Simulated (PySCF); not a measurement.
Gas-phase reaction: 3 GeH3F + 2 GeH2 = GeHF3 + 2 Ge2H6

Method: PySCF energies plus ideal-gas RRHO corrections (1 bar). † marks an energy on the PBE0/def2-TZVP geometry and frequencies; other levels use their own. CCSD(T) freezes the core. All species are closed-shell singlets. Ge: all electrons, no relativistic terms. GeH2, GeHF3: computed as isolated molecules; such fragments, hydroxides, amides, oligomers or adducts are transient or little studied in the gas. CCSD(T) isn't extrapolated to the basis-set limit.

PBE0/def2-QZVP† gives ΔH°(298 K) = -425 kJ.

Q: What do PBE0/def2-TZVP, CCSD(T)/def2-SVP†, BLYP/def2-TZVP† give?

A: PBE0/def2-TZVP: -428 kJ; CCSD(T)/def2-SVP†: -401 kJ; BLYP/def2-TZVP†: -333 kJ. For scale, ΔH°(298 K) is -425 kJ at this level, -398 kJ at ωB97M-V/def2-TZVP†, and runs from -502 to -333 kJ over the 19 levels computed.
